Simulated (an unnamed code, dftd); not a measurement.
Reaction: C4H6 (SMILES [C@H]12[C@H](C1)C2) → C4H5 (SMILES C1[C@]2C[C@@H]12, doublet) + H (doublet) (the C-H bond breaks)
Each species at its own B3LYP-D3(BJ)/def2-TZVP minimum (unnamed code).

Property: bond dissociation energy (electronic), in kcal/mol. Radicals and triplets start from unrestricted determinants; spin-orbit coupling is neglected. Correlated methods leave the cores frozen. No relativity. Double hybrids freeze cores in their MP2 part. Where a partner has so few electrons that a lower coupled-cluster level is exact, that level stands in.

```tsv
level	program	bond dissociation energy (kcal/mol)
HF/cc-pVDZ	unnamed code	96.2
HF/cc-pVTZ	unnamed code	97.0
PBE-D4/def2-TZVPD	unnamed code + dftd4	115.2
PBE/def2-TZVPD	unnamed code	114.8
r2SCAN-D4/def2-TZVPD	unnamed code + dftd4	114.9
PBE0-D3(BJ)/def2-TZVPD	unnamed code + dftd3	116.7
r2SCANh-D4/def2-TZVPD	unnamed code + dftd4	115.3
CAM-B3LYP-D3(BJ)/def2-TZVPD	unnamed code + dftd3	119.0
CAM-B3LYP-D4/def2-TZVPD	unnamed code + dftd4	119.0
B2PLYP-D3(BJ)/def2-TZVPD	unnamed code + dftd3	117.9
B2PLYP-D4/def2-TZVPD	unnamed code + dftd4	117.8
CCSDT(Q)/cc-pVDZ	unnamed code	115.2
```
